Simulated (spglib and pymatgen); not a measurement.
Space group Cmc2₁ (No. 36); a = 9.498 Å, b = 5.562 Å, c = 5.240 Å, α = 90.00°, β = 90.00°, γ = 90.00°

| atom | site | symmetry | x | y | z |
|---|---|---|---|---|---|
| V | 4a | m.. | 0.0000 | 0.1623 | 0.9617 |
| Zn | 8b | 1 | 0.1667 | 0.3363 | 0.4731 |
| N | 8b | 1 | 0.3474 | 0.1806 | 0.3590 |
| N | 4a | m.. | 0.0000 | 0.1465 | 0.3186 |

In the conventional cell, repeated periodically, the N atom at (0.0000, 0.1465, 0.3186) of the first cell is removed; no atom relaxes.

**Question.** Give the symmetry of the changed crystal and its independent sites.

**Answer.** Monoclinic, point group m (order 2, from 4), Pearson symbol mP23. Geometry alone; nothing is said of energy. Sites in one of the equivalent settings:

Space group Pm (No. 6); a = 5.240 Å, b = 9.498 Å, c = 5.562 Å, α = β = γ = 90.00°

| atom | site | symmetry | x | y | z |
|---|---|---|---|---|---|
| V | 1b | m | 0.5383 | 0.5000 | 0.6623 |
| V | 1b | m | 0.0383 | 0.5000 | 0.3377 |
| Zn | 2c | 1 | 0.0269 | 0.3333 | 0.8363 |
| Zn | 2c | 1 | 0.5269 | 0.3333 | 0.1637 |
| N | 2c | 1 | 0.6410 | 0.3474 | 0.8194 |
| N | 2c | 1 | 0.1410 | 0.3474 | 0.1806 |
| N | 1b | m | 0.1814 | 0.5000 | 0.6465 |
| N | 1b | m | 0.6814 | 0.5000 | 0.3535 |
| V | 1a | m | 0.5383 | 0.0000 | 0.1623 |
| V | 1a | m | 0.0383 | 0.0000 | 0.8377 |
| Zn | 2c | 1 | 0.0269 | 0.1667 | 0.3363 |
| Zn | 2c | 1 | 0.5269 | 0.1667 | 0.6637 |
| N | 2c | 1 | 0.6410 | 0.1526 | 0.3194 |
| N | 2c | 1 | 0.1410 | 0.1526 | 0.6806 |
| N | 1a | m | 0.1814 | 0.0000 | 0.1465 |

Coordinates from mp-1029262 of the Materials Project (computed, not measured). By spglib and pymatgen, symprec 0.01 Å.
